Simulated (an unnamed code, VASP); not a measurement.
# Si26SbC27 (Sb_Si) in two plane-wave programs, part 2 of 2

Wanted: the spread between two codes on one cell, functional and k mesh. Of the first pair: The structure shown is the start of the unnamed-code relaxation below; VASP solves that cell, so the two are compared at the walk's first step.

VASP 6.6.1 and the unnamed code.

So far. Step 3 (VASP: single point, r2SCAN, start cell, pair 1): The run ends at a pressure of 8.99 GPa, with forces up to 9.6 eV/Å.

**4. Comparison**

Known differences besides the potentials themselves: VASP keeps PBE cores, the unnamed code makes them for the functional; fixed occupations in the unnamed code, narrow Gaussian smearing in VASP; the cutoff is 500 eV in the unnamed code and 580 eV in VASP (PREC = Accurate, projectors in real space). Total energies have different zeros and are not compared.

Forces on 7 of the 54 atoms, those with the largest forces and the largest differences (eV/Å; atoms numbered as in POSCAR):

```csv
atom,"unnamed code x, y, z","VASP x, y, z"
Si12,"2.460, 0.823, -0.421","2.420, 0.836, -0.443"
C35,"5.232, -5.169, -5.251","5.541, -5.478, -5.574"
C38,"0.933, -0.615, -1.802","0.925, -0.617, -1.797"
C41,"-2.287, 3.636, -2.718","-2.478, 3.812, -2.902"
C43,"-3.450, -1.555, 2.783","-3.634, -1.752, 2.963"
C44,"2.473, 3.844, 3.579","2.692, 4.076, 3.790"
Sb54,"-2.715, 1.918, 1.458","-2.842, 2.020, 1.602"
```

The forces differ by 67 meV/Å r.m.s., which is 4.8 % of the r.m.s. force of 1.385 eV/Å (both taken over all components). The cell carries a charge of -1 e against a uniform background, so its pressure also hangs on how the neutralising background is counted, and in a defect's cell a gap may be the spacing between its levels.

**5. The unnamed code: relaxation, r2SCAN**

This run makes the geometry at which the two programs are then compared.

The structure compared here is the end of the unnamed-code relaxation.

This is the run of step 2 again, met here at its other cell.

**6. VASP: single point, r2SCAN, relaxed atoms in a fixed cell, pair 2**

The same cell, functional and mesh now go to VASP, with its own data sets.

Contents of INCAR:

```
SYSTEM = Si26SbC27
PREC = Accurate
ENCUT = 580
EDIFF = 1E-06
NELM = 120
ISMEAR = 0
SIGMA = 0.01
LREAL = Auto
ALGO = Normal
METAGGA = R2SCAN
LASPH = .TRUE.
NELECT = 218
NBANDS = 152
LORBIT = 11
LWAVE = .FALSE.
LCHARG = .FALSE.
ISIF = 2
ISYM = 0
GGA_COMPAT = .FALSE.
EFERMI = MIDGAP
LMIXTAU = .TRUE.
KPAR = 4
```

Contents of POSCAR:

```
Si26SbC27
1.0
    0.0000000000      6.5348887200      6.5348887200
    6.5348887200      0.0000000000      6.5348887200
    6.5348887200      6.5348887200      0.0000000000
Si C Sb
26 27 1
Direct
    0.9994521001      0.0000547756      0.0013270176
    0.9989678048      0.0008391261      0.3337358883
    0.9954565511      0.0052433190      0.6674537314
    0.9989731341      0.3324897052      0.0020924922
    0.9994730627      0.3329657566      0.3342227664
    0.9996027095      0.3330807119      0.6679656159
    0.9955005186      0.6662099497      0.0064428807
    0.9995825354      0.6667749389      0.3343189585
    0.9962076683      0.6657264102      0.6669627270
    0.3334264166      0.9995369946      0.0007729551
    0.3326729096      0.0052788437      0.3302149223
    0.3323115451      0.0050469183      0.6670558939
    0.3326337785      0.3290032964      0.0065185313
    0.3331720861      0.3330914463      0.3343602377
    0.3321777036      0.3297079219      0.6669435499
    0.3323394558      0.6658199727      0.0062394225
    0.3321862350      0.6657286406      0.3309577981
    0.6661599160      0.9996253643      0.0008921247
    0.6665628992      0.0000372636      0.3342411202
    0.6660094278      0.9995498598      0.6681708529
    0.6665391819      0.3330281816      0.0012879651
    0.6673434616      0.3325023162      0.3337432113
    0.6717334365      0.3290373598      0.6673802127
    0.6660193930      0.6669123572      0.0007880946
    0.6716914137      0.6661843264      0.3302843547
    0.6714364631      0.6658385151      0.6671059024
    0.0833766022      0.0830454557      0.0842786076
    0.0832200513      0.0826836187      0.4179874815
    0.0830970322      0.0830151933      0.7514052577
    0.0832165847      0.4167557741      0.0839261415
    0.0829518785      0.4164906054      0.4177284108
    0.0829190934      0.4164634792      0.7517213752
    0.0830968054      0.7501580213      0.0842682793
    0.0829387835      0.7504726625      0.4177107092
    0.0605621136      0.7576698536      0.7588922604
    0.4164862254      0.0829175269      0.0841490432
    0.4166459664      0.0829983514      0.4178650738
    0.4166193237      0.0829156041      0.7513950608
    0.4166541221      0.4166204348      0.0842379043
    0.4169613653      0.4164506035      0.4176852779
    0.4241218720      0.3940467433      0.7589118208
    0.4166028702      0.7501488435      0.0841733284
    0.4241241044      0.7576820877      0.3953010748
    0.4230546256      0.7566194684      0.7578306615
    0.7494992718      0.0830529686      0.0842834863
    0.7495185833      0.0830537770      0.4181404930
    0.7494035629      0.0829176549      0.7512332819
    0.7495193855      0.4168872043      0.0843046975
    0.7491600059      0.4167525288      0.4179836802
    0.7494703137      0.4166168875      0.7514163181
    0.7494039541      0.7499790390      0.0841653304
    0.7494895577      0.7501650818      0.4178592078
    0.7494338324      0.7501305533      0.7513614649
    0.3322017171      0.6656603052      0.6669247315
```

Contents of KPOINTS:

```
Points of the shifted mesh
8
Reciprocal
 0.2500000000  0.2500000000  0.2500000000 1
 0.2500000000  0.2500000000  0.7500000000 1
 0.2500000000  0.7500000000  0.2500000000 1
 0.2500000000  0.7500000000  0.7500000000 1
 0.7500000000  0.2500000000  0.2500000000 1
 0.7500000000  0.2500000000  0.7500000000 1
 0.7500000000  0.7500000000  0.2500000000 1
 0.7500000000  0.7500000000  0.7500000000 1
```

The projector-augmented-wave data sets are Si, C and Sb (PBE family, release 64).

Command:

```
$ mpirun -np 8 vasp_std
```

Numbers of over 12 decimals in the logs are rounded to 6 here.

What it wrote:

```text
[banner, memory and clock lines left out]
running    8 mpi-ranks, on    1 nodes
[...]
[... a notice as in an earlier step ...]

 [... a notice as in an earlier step ...]

 LDA part: xc-table for (None), standard interpolation
 POSCAR, INCAR and KPOINTS ok, starting setup
[...]
entering main loop
       N       E                     dE             d eps       ncg     rms          rms(c)
DAV:   1     0.614582700003E+03    0.61458E+03   -0.10901E+05  2432   0.146E+03
DAV:   2    -0.523244378890E+03   -0.11378E+04   -0.10754E+04  2976   0.248E+02
DAV:   3    -0.603914451467E+03   -0.80670E+02   -0.79752E+02  2992   0.626E+01
DAV:   4    -0.605887153300E+03   -0.19727E+01   -0.19645E+01  2984   0.106E+01
DAV:   5    -0.605947291188E+03   -0.60138E-01   -0.60072E-01  3032   0.179E+00BRMIX: very serious problems
 the old and the new charge density differ
 old charge density:   217.00000 new  218.00000
BRMIX: very serious problems
 the old and the new charge density differ
 old charge density:   217.00000 new  218.00000
BRMIX: very serious problems
 the old and the new charge density differ
 old charge density:   217.00000 new  218.00000
BRMIX: very serious problems
 the old and the new charge density differ
 old charge density:   217.00000 new  218.00000
    0.481E+01
DAV:   6    -0.543159996838E+03    0.62787E+02   -0.14567E+02  2792   0.233E+01    0.275E+01
DAV:   7    -0.516182462778E+03    0.26978E+02   -0.11880E+01  2872   0.840E+00    0.109E+01
DAV:   8    -0.519752424165E+03   -0.35700E+01   -0.12712E+01  2808   0.863E+00    0.617E+00
DAV:   9    -0.522236348042E+03   -0.24839E+01   -0.31210E+00  2752   0.502E+00    0.196E+00
[...]
DAV:  24    -0.523588939671E+03    0.21572E-05   -0.12272E-06  1480   0.370E-03    0.227E-02
DAV:  25    -0.523588940716E+03   -0.10453E-05   -0.13973E-06  1456   0.340E-03    0.258E-02
DAV:  26    -0.523588939998E+03    0.71802E-06   -0.11016E-06  1456   0.259E-03
   1 F= -.52358894E+03 E0= -.52358894E+03  d E =-.609704E-23
```

Parts of OUTCAR (step 6):

```text
  Total       23.1875728     23.1946177     23.2025989     -2.0796178     -2.1002132     -2.0832124
  in kB       66.5612221     66.5814450     66.6043555     -5.9696591     -6.0287792     -5.9799774
  external PRESSURE =      66.5823409 kB  Pullay stress =       0.0000000 kB

 POSITION                                       TOTAL-FORCE (eV/Angst)
 -----------------------------------------------------------------------------------
      0.00903      6.53998      6.53167         0.002516      0.002288      0.003814
      2.18641      8.70907      6.53363         0.001412     -0.002459      0.002096
      4.39600     10.86693      6.53946        -0.011633      0.007196     -0.005938
      2.18646      6.54185      8.70096         0.001673     -0.001335     -0.003502
      4.36000      8.71555      8.70734         0.000395     -0.003627      0.000802
      6.54173     10.89737      8.70894         0.005658      0.000323     -0.004704
      4.39571      6.54759     10.85909        -0.006222     -0.005052      0.001413
      6.54204      8.71690     10.88946        -0.000430      0.001239     -0.002009
      8.70898     10.86863     10.86055         0.009542      0.005036      0.004001
      6.53691      2.18396      8.71077         0.000774     -0.000098     -0.001748
      2.19241      4.33190      2.20848        -0.010799      0.006895     -0.012625
      4.39212      6.53076      2.20460        -0.007575      0.014447     -0.010046
      2.19260      2.21632      4.32372        -0.015608     -0.006939      0.009002
      4.36172      4.36225      4.35396        -0.003725      0.000952      0.006413
[...]
-----------------------------------------------------------------------------------
    total drift:                               -0.013728      0.009053     -0.007542

  FREE ENERGIE OF THE ION-ELECTRON SYSTEM (eV)
  ---------------------------------------------------
  free  energy   TOTEN  =      -523.5889399978 eV

  energy  without entropy=     -523.5889399978  energy(sigma->0) =     -523.58894000

[... 1 further part left out ...]
```

The run ends at a pressure of 6.66 GPa, with forces up to 0.12 eV/Å.

**7. Comparison**

The two programs side by side:

```csv
quantity,unnamed code,VASP,difference
gap on the k mesh (eV),0.138,0.138,0.000
```

The largest component of a force difference here is 72 meV/Å. A gap on the mesh is an upper bound, since the band edges may lie between its points. VASP's last cycles still show a density residual of 3e-03, so its state may not be settled. The cell carries a charge of -1 e against a uniform background, so its pressure also hangs on how the neutralising background is counted, and in a defect's cell a gap may be the spacing between its levels.

**8. Outcome**

| Property | Result |
| --- | --- |
| r.m.s. force difference (single point, r2SCAN, start cell, pair 1) | 4.8 % of the r.m.s. force |
| r.m.s. force difference (single point, r2SCAN, relaxed atoms in a fixed cell, pair 2) | 19 meV/Å |

**Reading.** The r.m.s. force difference is 19 meV/Å (single point, r2SCAN, relaxed atoms in a fixed cell, pair 2), beyond the 12 meV/Å picked in this series as the mark of a large difference. The data sets hold unlike numbers of valence electrons (228 in the unnamed code and 218 in VASP), so part of the differences may come from the potentials. What causes the difference of the single point, r2SCAN, start cell, pair 1 pair stays open here. What causes the difference of the single point, r2SCAN, relaxed atoms in a fixed cell, pair 2 pair stays open here. Such differences can come from data sets, numerical settings and the points named under the comparisons, not from the functional's error against experiment.

[Lines on the potential files, build, host, timing and source positions are cut from VASP's logs without a mark.]

[Logs are printed without paths, hosts, clocks, repeated set-up lines and the standing remarks that a program may print on its own settings, such as how far it seeks lower states.]

[Hosts, paths, dates, database ids (printed as entryN), source tags and the programs' standing remarks are cut or masked in the printed files.]

[VASP runs that did not converge can be left out without a line of their own.]
